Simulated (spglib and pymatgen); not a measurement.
# VCrO3 in R3c

Space group R3c, hexagonal axes (No. 161); a = b = 5.030 Å, c = 13.650 Å, α = β = 90.00°, γ = 120.00°

```
atom  site  symmetry       x       y       z
----  ----  --------  ------  ------  ------
V       6a        3.  0.0000  0.0000  0.1487
Cr      6a        3.  0.0000  0.0000  0.3499
O      18b         1  0.3640  0.0269  0.0838
```

All Cr atoms are moved by 0.15 Å along [111], the rest is kept.

What space group results, and how do the sites split?

Triclinic, point group 1 (order 1, from 6), Pearson symbol aP10. Sites in one of the equivalent settings:

Space group P1 (No. 1); a = b = 5.030 Å, c = 5.398 Å, α = β = 62.23°, γ = 60.00°

| atom | site | symmetry | x | y | z |
|---|---|---|---|---|---|
| V | 1a | 1 | 0.6487 | 0.6487 | 0.0538 |
| V | 1a | 1 | 0.1487 | 0.1487 | 0.5538 |
| Cr | 1a | 1 | 0.8705 | 0.8499 | 0.4193 |
| Cr | 1a | 1 | 0.3705 | 0.3499 | 0.9193 |
| O | 1a | 1 | 0.0568 | 0.7468 | 0.7487 |
| O | 1a | 1 | 0.7468 | 0.4477 | 0.7487 |
| O | 1a | 1 | 0.4477 | 0.0568 | 0.7487 |
| O | 1a | 1 | 0.2468 | 0.5568 | 0.2487 |
| O | 1a | 1 | 0.9477 | 0.2468 | 0.2487 |
| O | 1a | 1 | 0.5568 | 0.9477 | 0.2487 |

Coordinates from mp-1216392 of the Materials Project (computed, not measured). Analysis: spglib and pymatgen, 0.01 Å.
